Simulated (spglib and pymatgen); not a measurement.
**CaIrO3 in Cmcm**

Space group Cmcm (No. 63); a = 3.1820 Å, b = 9.7978 Å, c = 7.3272 Å, α = β = γ = 90.00°

| atom | site | symmetry | x | y | z |
|---|---|---|---|---|---|
| Ca | 4c | m2m | 0.0000 | 0.2517 | 0.2500 |
| Ir | 4b | 2/m.. | 0.0000 | 0.5000 | 0.0000 |
| O | 8f | m.. | 0.0000 | 0.1253 | 0.5514 |
| O | 4c | m2m | 0.0000 | 0.5798 | 0.2500 |

Problem. What layers does a cut along (011) meet, and what is the surface unit cell?

Solution. Surface mesh 3.182 Å × 12.235 Å, angle 90.0°, area 38.93 Å². The stacking repeats (up to a lateral shift) every 2.934 Å. Layers (atoms within 0.1 Å grouped), per mesh:

```
layer  height (Å)    atoms  formal charge  gap to next (Å)
-----  ----------  -------  -------------  ---------------
1            0.02       O2             -4             0.58
2            0.60        O             -2             0.43
3            1.04  Ca2 Ir2            +12             0.43
4            1.47        O             -2             0.58
5            2.05       O2             -4             0.90
```

With formal charges Ca +2, Ir +4, O -2: the layers are charged, but a repeat unit that starts at layer 1 has no dipole, Tasker type II (non-polar for that cut).

The structure is the DFT-relaxed one (GGA, GGA+U or r2SCAN) of Materials Project entry mp-4243. Worked out with spglib and pymatgen to 0.01 Å.
